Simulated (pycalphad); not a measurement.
All values are pycalphad results on the COST 507 light-alloy database (1999) (1 atm), not direct measurements. The data set is of 1999 and partly superseded. Amounts are mole fractions of atoms.

Compare equilibrium and Scheil-Gulliver solidification of Zn-61.1Al (at.%).

Both start at the liquidus, 815 K. In full equilibrium the last liquid goes at 720 K (range 95 K), and at 700 K the alloy holds FCC_A1. With no diffusion in the solid (Scheil-Gulliver, steps of 2 K) the liquid lasts to an invariant point at 654 K (range 161 K), where the last 0.19 of it freezes; the solid then holds FCC_A1 0.86, HCP_ZN 0.14.

| last step ahead of the change, T (K) | liquid left there | liquid composition there (at.%) | solids forming below it |
|---|---|---|---|
| 815 | 1.00 | 61.1 Al | FCC_A1 |
| 654 | 0.19 | 11.7 Al | FCC_A1 + HCP_ZN |
Solids once formed stay as they are in this model, so peritectic reactions do not proceed; the changes are located to one step.

FCC_A1 is fcc; HCP_ZN is hcp (Zn).
